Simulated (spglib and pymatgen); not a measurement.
Space group P4mm (No. 99); a = b = 5.966 Å, c = 5.562 Å, α = β = γ = 90.00°

```tsv
atom	site	symmetry	x	y	z
Cu	1a	4mm	0.0000	0.0000	0.0256
H	4d	..m	0.2932	0.2932	0.1210
Pb	2c	2mm.	0.0000	0.5000	0.7300
Cl	1a	4mm	0.0000	0.0000	0.4902
Cl	1b	4mm	0.5000	0.5000	0.4185
O	4d	..m	0.2336	0.2336	0.9683
```

In the conventional cell, repeated periodically, the O atom at (0.2336, 0.2336, 0.9683) of the first cell is removed; no atom relaxes.

Question: What space group results, and how do the sites split?

Answer: Monoclinic, point group m (order 2, from 8), Pearson symbol mS24. (No energy is implied.) Sites in one of the equivalent settings:

Space group Cm (No. 8); a = b = 8.4376 Å, c = 5.5625 Å, α = β = γ = 90.00°

```json
[
 {"atom": "Cu", "site": "2a", "symmetry": "m", "x": "0.0000", "y": "0.0000", "z": "0.0256"},
 {"atom": "H", "site": "4b", "symmetry": "1", "x": "0.0000", "y": "0.2932", "z": "0.1210"},
 {"atom": "H", "site": "2a", "symmetry": "m", "x": "0.2068", "y": "0.5000", "z": "0.1210"},
 {"atom": "H", "site": "2a", "symmetry": "m", "x": "0.2932", "y": "0.0000", "z": "0.1210"},
 {"atom": "Pb", "site": "4b", "symmetry": "1", "x": "0.2500", "y": "0.2500", "z": "0.7300"},
 {"atom": "Cl", "site": "2a", "symmetry": "m", "x": "0.0000", "y": "0.0000", "z": "0.4902"},
 {"atom": "Cl", "site": "2a", "symmetry": "m", "x": "0.0000", "y": "0.5000", "z": "0.4185"},
 {"atom": "O", "site": "4b", "symmetry": "1", "x": "0.0000", "y": "0.2336", "z": "0.9683"},
 {"atom": "O", "site": "2a", "symmetry": "m", "x": "0.2664", "y": "0.5000", "z": "0.9683"}
]
```

Structure: Materials Project mp-643378, relaxed with DFT. Worked out with spglib and pymatgen to 0.01 Å.
